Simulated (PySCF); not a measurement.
CH6AsBO, SMILES COB[AsH2]. Atoms are numbered in the order given.

```xyz
10

B      0.4073     0.4736    -0.6092
As    -0.1938    -0.0412     1.2785
H     -1.6018    -0.4791     0.8850
H     -0.6124     1.3771     1.6581
H      1.1463     1.4223    -0.7756
O      0.0641    -0.3122    -1.6395
C      0.5094    -0.1066    -2.9702
H      1.0582    -0.9997    -3.3074
H     -0.3655     0.0331    -3.6239
H      1.1663     0.7758    -3.0440
```

The structure is a stationary point at B3LYP-D3(BJ)/def2-SVP. The structure was generated by enumeration, and PubChem lists no compound with its InChIKey, so it may never have been made. Other conformers were not sampled.

All values below come from PBE0/pcSseg-1 (PySCF).

GIAO shieldings, no solvent; atoms listed in one row are averaged. δ = σ(ref) − σ: ¹¹B against BF3 (σ = 88.8 ppm); ⁷⁵As against AsH3 (σ = 1910.2 ppm); ¹H against TMS (σ = 31.56 ppm); ¹⁷O against H2O (σ = 334.2 ppm); ¹³C against TMS (σ = 186.3 ppm), references at their B3LYP-D3(BJ)/def2-TZVP geometries, non-relativistic.

| nucleus | atoms | count | δ (ppm) |
|---|---|---|---|
| ¹¹B | B1 | 1 | 48.8 |
| ⁷⁵As | As2 | 1 | 86.8 |
| ¹H | H5 | 1 | 6.72 |
| ¹H | H8, H9, H10 | 3 | 4.43 |
| ¹H | H3 | 1 | 2.88 |
| ¹H | H4 | 1 | 2.70 |
| ¹⁷O | O6 | 1 | 212.7 |
| ¹³C | C7 | 1 | 68.3 |
